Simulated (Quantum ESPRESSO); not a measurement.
# Quantum ESPRESSO run on BaRh₂ (Fd-3m, 6 atoms in the cell): self-consistent single point

Method: PBEsol, GBRV 1.5 ultrasoft (PBESOL) pseudopotentials (plane waves; Quantum ESPRESSO).

This input was run:

```fortran
&control
  calculation = 'scf'
  outdir = './tmp/'
  pseudo_dir = './'
  tprnfor = .true.
  tstress = .true.
/
&system
  ibrav = 0
  nat = 6
  ntyp = 2
  ecutwfc = 40
  ecutrho = 320
  occupations = 'smearing'
  smearing = 'fermi-dirac'
  degauss = 0.0099958
  nspin = 2
  starting_magnetization(2) = 0.067
/
&electrons
  conv_thr = 1.0d-10
  mixing_beta = 0.4
/
ATOMIC_SPECIES
Ba   137.3270  ba_pbesol_v1.uspp.F.UPF
Rh   102.9055  rh_pbesol_v1.4.uspp.F.UPF
ATOMIC_POSITIONS angstrom
Ba    3.957405000    3.957405000    3.957405000
Ba    5.936107500    5.936107500    5.936107500
Rh    2.968053750    2.968053750    0.989351250
Rh    2.968053750    0.989351250    2.968053750
Rh    0.989351250    0.989351250    0.989351250
Rh    0.989351250    2.968053750    2.968053750
K_POINTS automatic
5 5 5  0 0 0
CELL_PARAMETERS bohr
   0.000000000     7.478411614     7.478411614
   7.478411614     0.000000000     7.478411614
   7.478411614     7.478411614     0.000000000
```

Log, with long lists cut:

```
     Message from routine setup:
     using ibrav=0 with symmetry is DISCOURAGED, use correct ibrav instead
     G-vector sticks info
     --------------------
     sticks:   dense  smooth     PW     G-vecs:    dense   smooth      PW
     Sum        2479    1237    361                81043    28571    4477

     bravais-lattice index     =            0
     lattice parameter (alat)  =      10.5761  a.u.
     unit-cell volume          =     836.4849 (a.u.)^3
     number of atoms/cell      =            6
     number of atomic types    =            2
     number of electrons       =        80.00
     number of Kohn-Sham states=           48
     kinetic-energy cutoff     =      40.0000  Ry
     charge density cutoff     =     320.0000  Ry
     scf convergence threshold =      1.0E-10
     mixing beta               =       0.4000
     number of iterations used =            8  plain     mixing
     Exchange-correlation= SLA  PW   PSX  PSC
                           (   1   4  10   8   0   0   0)

     crystal axes: (cart. coord. in units of alat)
               a(1) = (   0.000000   0.707107   0.707107 )
               a(2) = (   0.707107   0.000000   0.707107 )
               a(3) = (   0.707107   0.707107   0.000000 )

     reciprocal axes: (cart. coord. in units 2 pi/alat)
               b(1) = ( -0.707107  0.707107  0.707107 )
               b(2) = (  0.707107 -0.707107  0.707107 )
               b(3) = (  0.707107  0.707107 -0.707107 )

     ./ba_pbesol_v1.uspp.F.UPF
     Pseudo is Ultrasoft + core correction, Zval = 10.0
     Using radial grid of  907 points,  7 beta functions with:
     Q(r) pseudized with  6 coefficients,  rinner =    1.700   1.700   1.700
                                                       1.700   1.700   1.700
                                                       1.700

     ./rh_pbesol_v1.4.uspp.F.UPF
     Pseudo is Ultrasoft + core correction, Zval = 15.0
   [... lines left out ...]

   Cartesian axes

     site n.     atom                  positions (alat units)
         1        Ba     tau(   1) = (   0.7071068   0.7071068   0.7071068  )
         2        Ba     tau(   2) = (   1.0606602   1.0606602   1.0606602  )
         3        Rh     tau(   3) = (   0.5303301   0.5303301   0.1767767  )
         4        Rh     tau(   4) = (   0.5303301   0.1767767   0.5303301  )
         5        Rh     tau(   5) = (   0.1767767   0.1767767   0.1767767  )
         6        Rh     tau(   6) = (   0.1767767   0.5303301   0.5303301  )

     number of k points=    10  Fermi-Dirac smearing, width (Ry)=  0.0100
                       cart. coord. in units 2pi/alat
        k(    1) = (   0.0000000   0.0000000   0.0000000), wk =   0.0080000
        k(    2) = (   0.1414214   0.1414214  -0.1414214), wk =   0.0640000
        k(    3) = (   0.2828427   0.2828427  -0.2828427), wk =   0.0640000
   [... 7 lines left out ...]

     Dense  grid:    81043 G-vectors     FFT dimensions: (  64,  64,  64)

     Smooth grid:    28571 G-vectors     FFT dimensions: (  48,  48,  48)

     Initial potential from superposition of free atoms

     starting charge      77.9720, renormalised to      80.0000

     negative rho (up, down):  2.142E-01 1.995E-01
     Self-consistent Calculation

     iteration #  1     ecut=    40.00 Ry     beta= 0.40
     Davidson diagonalization with overlap
     ethr =  1.00E-02,  avg # of iterations =  2.0

     negative rho (up, down):  2.050E-01 1.992E-01

     total energy              =    -823.51758096 Ry
     estimated scf accuracy    <       3.95831505 Ry

     total magnetization       =     1.96 Bohr mag/cell
     absolute magnetization    =     2.28 Bohr mag/cell

     iteration #  2     ecut=    40.00 Ry     beta= 0.40
     Davidson diagonalization with overlap
     ethr =  4.95E-03,  avg # of iterations =  2.8

     negative rho (up, down):  2.003E-01 1.962E-01

     total energy              =    -824.58446897 Ry
     estimated scf accuracy    <       3.57181758 Ry

     total magnetization       =     1.33 Bohr mag/cell
     absolute magnetization    =     1.35 Bohr mag/cell

     iteration #  3     ecut=    40.00 Ry     beta= 0.40
     Davidson diagonalization with overlap
     ethr =  4.46E-03,  avg # of iterations =  2.0

   [... lines left out ...]

     iteration # 15     ecut=    40.00 Ry     beta= 0.40
     Davidson diagonalization with overlap
     ethr =  2.68E-12,  avg # of iterations =  2.7

     negative rho (up, down):  1.933E-01 1.933E-01

     total energy              =    -825.02901271 Ry
     estimated scf accuracy    <          1.6E-09 Ry

     total magnetization       =    -0.00 Bohr mag/cell
     absolute magnetization    =     0.00 Bohr mag/cell

     iteration # 16     ecut=    40.00 Ry     beta= 0.40
     Davidson diagonalization with overlap
     ethr =  2.00E-12,  avg # of iterations =  2.0

     negative rho (up, down):  1.933E-01 1.933E-01

     Magnetic moment per site  (integrated on atomic sphere of radius R)
     atom   1 (R=0.242)  charge=  7.9220  magn=  0.0000
     atom   2 (R=0.242)  charge=  7.9220  magn=  0.0000
     atom   3 (R=0.206)  charge= 13.4307  magn= -0.0000
     atom   4 (R=0.206)  charge= 13.4307  magn= -0.0000
     atom   5 (R=0.206)  charge= 13.4307  magn= -0.0000
     atom   6 (R=0.206)  charge= 13.4307  magn= -0.0000
     End of self-consistent calculation

 ------ SPIN UP ------------

          k = 0.0000 0.0000 0.0000 (  3527 PWs)   bands (ev):

   -30.9527 -30.6645 -30.6645 -30.6645 -30.5111 -30.5111 -30.4241 -30.4241
   -30.4241 -30.3675 -30.3675 -30.3675 -12.0005 -11.4314   2.2202   2.2202
     2.2202   3.2948   3.2948   3.2948   9.6280  11.2826  11.2826  11.2826
    11.4852  12.1581  12.1581  13.1321  13.1321  13.1321  14.4493  14.4493
    14.4493  14.5412  14.5412  14.5412  14.6049  14.6049  15.4313  15.4313
    16.1999  16.1999  16.1999  16.9443  17.1613  17.1613  17.1613  18.9430

          k = 0.1414 0.1414-0.1414 (  3584 PWs)   bands (ev):

   -30.9286 -30.6686 -30.6562 -30.6562 -30.5054 -30.5054 -30.4457 -30.4277
   -30.4277 -30.3789 -30.3789 -30.3677 -11.9605 -11.4737   2.1877   2.1877
     2.2226   3.2586   3.3442   3.3442   9.9657  11.4361  11.4477  11.4477
    11.8849  12.2689  12.2689  12.8754  12.9805  12.9805  14.1619  14.1828
    14.1828  14.3832  14.3832  14.5096  14.5881  14.5881  15.2043  15.2043
    15.7470  16.1994  16.5508  16.5508  16.6599  17.5047  17.5047  18.8322

   [... 8 blocks of this kind left out ...]

 ------ SPIN DOWN ----------

          k = 0.0000 0.0000 0.0000 (  3527 PWs)   bands (ev):

   -30.9527 -30.6645 -30.6645 -30.6645 -30.5111 -30.5111 -30.4241 -30.4241
   -30.4241 -30.3675 -30.3675 -30.3675 -12.0005 -11.4314   2.2202   2.2202
     2.2202   3.2948   3.2948   3.2948   9.6280  11.2826  11.2826  11.2826
    11.4852  12.1581  12.1581  13.1321  13.1321  13.1321  14.4493  14.4493
    14.4493  14.5412  14.5412  14.5412  14.6049  14.6049  15.4313  15.4313
    16.1999  16.1999  16.1999  16.9443  17.1613  17.1613  17.1613  18.9430

          k = 0.1414 0.1414-0.1414 (  3584 PWs)   bands (ev):

   -30.9286 -30.6686 -30.6562 -30.6562 -30.5054 -30.5054 -30.4457 -30.4277
   -30.4277 -30.3789 -30.3789 -30.3677 -11.9605 -11.4737   2.1877   2.1877
     2.2226   3.2586   3.3442   3.3442   9.9657  11.4361  11.4477  11.4477
    11.8849  12.2689  12.2689  12.8754  12.9805  12.9805  14.1619  14.1828
    14.1828  14.3832  14.3832  14.5096  14.5881  14.5881  15.2043  15.2043
   [... lines left out ...]

   [... 8 blocks of this kind left out ...]

     the Fermi energy is    14.9151 ev

!    total energy              =    -825.02901271 Ry
     estimated scf accuracy    <          1.2E-11 Ry
     smearing contrib. (-TS)   =      -0.03234923 Ry
     internal energy E=F+TS    =    -824.99666348 Ry

     The total energy is F=E-TS. E is the sum of the following terms:
     one-electron contribution =    -237.78931104 Ry
     hartree contribution      =     174.20442264 Ry
     xc contribution           =    -174.53316445 Ry
     ewald contribution        =    -586.87861062 Ry

     total magnetization       =    -0.00 Bohr mag/cell
     absolute magnetization    =     0.00 Bohr mag/cell

     convergence has been achieved in  16 iterations

     negative rho (up, down):  1.933E-01 1.933E-01

     Forces acting on atoms (cartesian axes, Ry/au):

     atom    1 type  1   force =     0.00000000    0.00000000   -0.00000000
   [... zero for the other atoms too ...]

     Total force =     0.000000     Total SCF correction =     0.000000

     negative rho (up, down):  1.933E-01 1.933E-01
          total   stress  (Ry/bohr**3)                   (kbar)     P=      -58.34
  -0.00039655   0.00000000   0.00000000          -58.34        0.00        0.00
   0.00000000  -0.00039655   0.00000000            0.00      -58.34        0.00
   0.00000000   0.00000000  -0.00039655            0.00        0.00      -58.34

   JOB DONE.
```

The run converged in 16 iterations.

The starting cell comes from a database of computed structures (which also holds hypothetical and non-ambient phases and stackings), without a prior relaxation at this level. The starting moments vanished: the run ended non-magnetic. With a pressure of about -6 GPa the cell is away from its equilibrium volume at this level.

Cost on one core of a shared machine: roughly 5 min.
